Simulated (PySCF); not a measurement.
Gas-phase reaction: BH₂F + BF₃ → 2 HF + 2 BF

Method: PySCF energies plus ideal-gas RRHO corrections (1 bar). † marks an energy on the PBE0/def2-TZVP geometry and frequencies; other levels use their own. 6-31G* has spherical d functions here. All species are closed-shell singlets. B3LYP is the form with VWN-RPA correlation. BH₂F: computed as isolated molecules; such fragments, hydroxides, amides, oligomers or adducts are transient or little studied in the gas. The harmonic model lacks anharmonicity and excited electronic states, which grow with temperature; levels with a mode under 35 cm⁻¹ are left out.

| level | ΔE electronic, kJ | ΔH°(298 K), kJ | ΔS°(298 K), J/K | ΔG°(600 K), kJ |
|---|---|---|---|---|
| B3LYP/6-31G* | 855 | 838 | 272 | 673 |
| B3LYP/def2-TZVP† | 734 | 721 | 271 | 556 |
| HF/6-31G* | 805 | 789 | 272 | 623 |
| PBE/def2-SVP | 816 | 803 | 271 | 638 |
| PBE/def2-TZVP† | 736 | 724 | 271 | 559 |
| PBE0/def2-QZVP† | 734 | 722 | 271 | 557 |
| PBE0/def2-SVP† | 817 | 805 | 271 | 640 |
| PBE0/def2-TZVP | 751 | 739 | 271 | 574 |
| r2SCAN/def2-TZVP† | 771 | 759 | 271 | 594 |
ΔH° is lowest at B3LYP/def2-TZVP† and highest at B3LYP/6-31G*. No reference value is set beside these.
